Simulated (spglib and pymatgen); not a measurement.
Space group Pnma (No. 62); a = 21.1580 Å, b = 3.7658 Å, c = 5.9859 Å, α = 90.00°, β = 90.00°, γ = 90.00°

| atom | site | symmetry | x | y | z |
|---|---|---|---|---|---|
| Ir | 4c | .m. | 0.1951 | 0.7500 | 0.0584 |
| Ir | 4c | .m. | 0.0764 | 0.2500 | 0.5699 |
| Se | 4c | .m. | 0.1387 | 0.7500 | 0.4278 |
| Se | 4c | .m. | 0.2619 | 0.2500 | 0.1826 |
| Se | 4c | .m. | 0.4911 | 0.2500 | 0.2237 |
| Se | 4c | .m. | 0.1221 | 0.2500 | 0.9512 |

Q: Expand the sites to the full conventional cell.

A: 24 atoms, in fractional coordinates:

```tsv
atom	x	y	z
Ir	0.1951	0.7500	0.0584
Ir	0.3049	0.2500	0.5584
Ir	0.6951	0.7500	0.4416
Ir	0.8049	0.2500	0.9416
Ir	0.0764	0.2500	0.5699
Ir	0.4236	0.7500	0.0699
Ir	0.5764	0.2500	0.9301
Ir	0.9236	0.7500	0.4301
Se	0.1387	0.7500	0.4278
Se	0.3613	0.2500	0.9278
Se	0.6387	0.7500	0.0722
Se	0.8613	0.2500	0.5722
Se	0.2381	0.7500	0.6826
Se	0.2619	0.2500	0.1826
Se	0.7381	0.7500	0.8174
Se	0.7619	0.2500	0.3174
Se	0.0089	0.7500	0.7237
Se	0.4911	0.2500	0.2237
Se	0.5089	0.7500	0.7763
Se	0.9911	0.2500	0.2763
Se	0.1221	0.2500	0.9512
Se	0.3779	0.7500	0.4512
Se	0.6221	0.2500	0.5488
Se	0.8779	0.7500	0.0488
```

The structure is the DFT-relaxed one (GGA, GGA+U or r2SCAN) of Materials Project entry mp-1361. (spglib and pymatgen; tolerance 0.01 Å.)
